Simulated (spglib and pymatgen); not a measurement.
An unreduced description of a crystal follows.

```xyz
2
Lattice="-4.0088 -1.0041 -1.3326 -3.9533 3.5607 9.2099 4.5178 -0.7267 -5.9688" Properties=species:S:1:pos:R:3 pbc="T T T"
Er    -1.1554     0.5771     0.3963
Sb    -3.1320     2.3574     5.0013
```

**Question.** Reduce this cell to its standard setting and name the space group.

**Answer.** Cubic, point group m-3m, Pearson symbol cF8, rock salt structure; the primitive cell holds 2 atoms. Sites, in one of the equivalent choices of origin:

Space group Fm-3m (No. 225); a = b = c = 6.1408 Å, α = β = γ = 90.00°

| atom | site | symmetry | x | y | z |
|---|---|---|---|---|---|
| Er | 4a | m-3m | 0.0000 | 0.0000 | 0.0000 |
| Sb | 4b | m-3m | 0.5000 | 0.5000 | 0.5000 |

Structure: Materials Project mp-2191, relaxed with DFT. (spglib and pymatgen; tolerance 0.01 Å.)
